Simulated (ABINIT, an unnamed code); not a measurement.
An input for ABINIT 10.8.3 (SiC (P6_3mc)):

```
acell 3*1.0 Angstrom
rprim 
  3.076621010229 -0.000000000007 0.000000000000
  -1.538310505109 2.664431952678 0.000000000000
  0.000000000000 0.000000000000 15.098084320000
ntypat 2
znucl 14 6
natom 12
typat 1 1 1 1 1 1 2 2 2 2 2 2
xred 
  0.333333333333 0.666666666667 0.832986150000
  0.666666666667 0.333333333333 0.332986150000
  0.666666666667 0.333333333333 0.666500600000
  0.333333333333 0.666666666667 0.166500600000
  0.000000000000 0.000000000000 0.499729420000
  0.000000000000 0.000000000000 0.999729420000
  0.000000000000 0.000000000000 0.874366410000
  0.000000000000 0.000000000000 0.374366410000
  0.333333333333 0.666666666667 0.707996780000
  0.666666666667 0.333333333333 0.207996780000
  0.666666666667 0.333333333333 0.541521640000
  0.333333333333 0.666666666667 0.041521640000
pp_dirpath "pseudos"
pseudos "Si.upf, C.upf"
ecut 37
ngkpt 3 3 1
nshiftk 1
shiftk 0 0 0
kptopt 1
chksymbreak 0
istwfk *1
occopt 1
irdwfk 1
optdriver 3
nband 213
ecuteps 5.2
inclvkb 2
awtr 1
symchi 1
gwcalctyp 2
nfreqre 16
freqremax 40 eV
nfreqim 8
spmeth 1
nomegasf 120
indata_prefix "in"
outdata_prefix "out"
tmpdata_prefix "tmp"
```

```sh
OMP_NUM_THREADS=1 mpirun -n 8 abinit run.abi > log
```

**Question.** Estimate wall time and host memory on 8 MPI ranks of Arm Neoverse V1, shared host.

It took 45 s; on shared hardware allow 23 s to 90 s. Peak host memory was 3.8 GiB.

[Paths, hosts, dates, memory and timing lines, banners, echoed tables and standing remarks are left out of the program output.]

[Logs are printed without paths, hosts, clocks, repeated set-up lines and the standing remarks that a program may print on its own settings, such as how far it seeks lower states.]

[Runs of the session that timed out or met a known fault of the program may be left out.]

[Hosts, paths, dates, database ids (printed as entryN), source tags and the programs' standing remarks are cut or masked in the printed files.]

[G0W0 gaps are taken among the corrected bands and points alone; a level outside them can change the order at an edge.]

[Where the unnamed code stands beside ABINIT at settings called matched, ABINIT's density can come from a denser mesh and the files from another edition; pairs whose starting gaps differed by over 0.03 eV were left out, so agreement reads better than it is.]
